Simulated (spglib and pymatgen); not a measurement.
**Ce2(PdRh)3 in Pmmm**

Space group Pmmm (No. 47); a = 4.117 Å, b = 4.211 Å, c = 8.100 Å, α = β = γ = 90.00°

```csv
atom,site,symmetry,x,y,z
Ce,2q,mm2,0.0000,0.0000,0.2447
Pd,2t,mm2,0.5000,0.5000,0.2503
Pd,1g,mmm,0.0000,0.5000,0.5000
Rh,1e,mmm,0.0000,0.5000,0.0000
Rh,1d,mmm,0.5000,0.0000,0.5000
Rh,1b,mmm,0.5000,0.0000,0.0000
```

### Question
Describe the stacking of atomic layers parallel to (110) and the surface mesh of an ideal cut.

### Answer
Surface mesh 5.889 Å × 8.100 Å, angle 90.0°, area 47.71 Å². The stacking repeats (up to a lateral shift) every 2.944 Å. Layers (atoms within 0.1 Å grouped), per mesh:

| layer | height (Å) | atoms | gap to next (Å) |
|---|---|---|---|
| 1 | 0.00 | Pd Rh3 | 1.47 |
| 2 | 1.47 | Ce2 Pd2 | 1.47 |

Structure: Materials Project mp-1226828, relaxed with DFT. Worked out with spglib and pymatgen to 0.01 Å.
